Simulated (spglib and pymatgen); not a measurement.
NaNd(MoO₄)₂: a form to analyse

```cif
data_Mo4Na2Nd2O16
_chemical_formula_sum 'Na2 Nd2 Mo4 O16'
_space_group_name_H-M_alt 'I-4'
_space_group_IT_number 82
_space_group_name_Hall 'I -4'
_cell_length_a 5.34982
_cell_length_b 5.34982
_cell_length_c 11.65903
_cell_angle_alpha 90.000
_cell_angle_beta 90.000
_cell_angle_gamma 90.000
loop_
_atom_site_label
_atom_site_type_symbol
_atom_site_symmetry_multiplicity
_atom_site_Wyckoff_symbol
_atom_site_fract_x
_atom_site_fract_y
_atom_site_fract_z
_atom_site_occupancy
Na1 Na 2 c 0.00000 0.50000 0.25000 1
Nd1 Nd 2 b 0.00000 0.00000 0.50000 1
Mo1 Mo 2 d 0.50000 0.00000 0.25000 1
Mo2 Mo 2 a 0.00000 0.00000 0.00000 1
O1 O 8 g 0.35873 0.24119 0.16280 1
O2 O 8 g 0.15204 0.75586 0.08160 1
```

Problem. Treat the ions as point charges Na +1, Nd +3, Mo +6, O -2: what are the Madelung potentials and the lattice sum per formula unit?

Solution. Ewald energy -610.58 eV per NaNd(MoO4)2 (-58912 kJ/mol). Potentials: Na (2c) -17.51 V, Nd (2b) -30.88 V, Mo (2d) -58.75 V, Mo (2a) -58.23 V, O (8g at 0.359, 0.241, 0.163) 25.51 V, O (8g at 0.152, 0.756, 0.082) 25.63 V (zero of potential: the cell average). This is the point-charge term alone, without repulsion, polarisation or covalency.

The structure is the DFT-relaxed one (GGA, GGA+U or r2SCAN) of Materials Project entry mp-1220980. Worked out with spglib and pymatgen to 0.01 Å.
